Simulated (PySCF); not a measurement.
BHN, SMILES [B]=N (connectivity only; charge and spin as stated), charge +1, multiplicity 1. Geometry: ωB97X-D3(BJ)/def2-TZVPD. The spin state was assumed, not searched. The isomer is the one that the SMILES or the coordinates give; other isomers of the formula were not compared.

All values below come from ωB97X-D3(BJ)/def2-TZVPD in PySCF.

Harmonic wavenumbers (cm⁻¹): 615, 615, 2115, 3689. Rotational constants (GHz): 45.76 (linear); symmetry number 1.

Q: Work out the zero-point energy and the ideal-gas rigid-rotor harmonic-oscillator thermochemistry at 298.15 K and 1 atm.

A: ZPE = ½ Σ hcν = ½ × 7034 cm⁻¹ = 10.06 kcal/mol. H − E(el) = 12.32 kcal/mol. Entropy in cal/(mol K): translation 35.68, rotation 11.75, vibration 0.85, total 48.28. G − E(el) = -2.07 kcal/mol. Cp = 8.96 cal/(mol K).
